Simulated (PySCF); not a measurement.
Gas-phase reaction: SiF4.NH3 + NH3 = SiH2(NH2)2 + 4 F

Computed with PySCF and rigid-rotor harmonic-oscillator thermochemistry at 1 bar. † marks an energy on the PBE0/def2-TZVP geometry and frequencies. MP2 and CCSD(T) freeze the core. Open shells (unrestricted): F (multiplicity 2, electronic degeneracy 6); the rest are closed-shell singlets. Spin-orbit splitting is ignored; it lowers the true energy and changes the entropy of F. No R ln 2 is added for the mirror-image form of SiH2(NH2)2. Adducts (SiF4.NH3) have no counterpoise correction, and HF, PBE, BLYP, B3LYP and PBE0 lack dispersion. SiF4.NH3, SiH2(NH2)2: computed as isolated molecules; such fragments, hydroxides, amides, oligomers or adducts are transient or little studied in the gas. MP2 isn't extrapolated to the basis-set limit; its ΔH°(298 K) is 1838.6 kJ in def2-SVP and 1953.9 kJ in def2-TZVPP. CCSD(T) isn't extrapolated to the basis-set limit. The harmonic model lacks anharmonicity and excited electronic states, which grow with temperature; levels with a mode under 35 cm⁻¹ are left out. Internal rotation in SiF4.NH3, SiH2(NH2)2 is treated as a harmonic vibration of one conformer, which makes the entropy rough.

```json
[
 {"level": "CCSD(T)/def2-SVP†", "ΔE electronic, kJ": "1767", "ΔH°(298 K), kJ": "1731", "ΔS°(298 K), J/K": "399", "ΔG°(600 K), kJ": "1489"},
 {"level": "M06-2X/def2-TZVP†", "ΔE electronic, kJ": "1921", "ΔH°(298 K), kJ": "1886", "ΔS°(298 K), J/K": "399", "ΔG°(600 K), kJ": "1644"},
 {"level": "MP2/def2-TZVPP†", "ΔE electronic, kJ": "1990", "ΔH°(298 K), kJ": "1954", "ΔS°(298 K), J/K": "399", "ΔG°(600 K), kJ": "1712"},
 {"level": "PBE0/def2-QZVP†", "ΔE electronic, kJ": "1869", "ΔH°(298 K), kJ": "1834", "ΔS°(298 K), J/K": "399", "ΔG°(600 K), kJ": "1592"},
 {"level": "r2SCAN/def2-TZVP†", "ΔE electronic, kJ": "1907", "ΔH°(298 K), kJ": "1871", "ΔS°(298 K), J/K": "399", "ΔG°(600 K), kJ": "1629"}
]
```
ΔH° is lowest at CCSD(T)/def2-SVP† and highest at MP2/def2-TZVPP†. No reference value is set beside these.
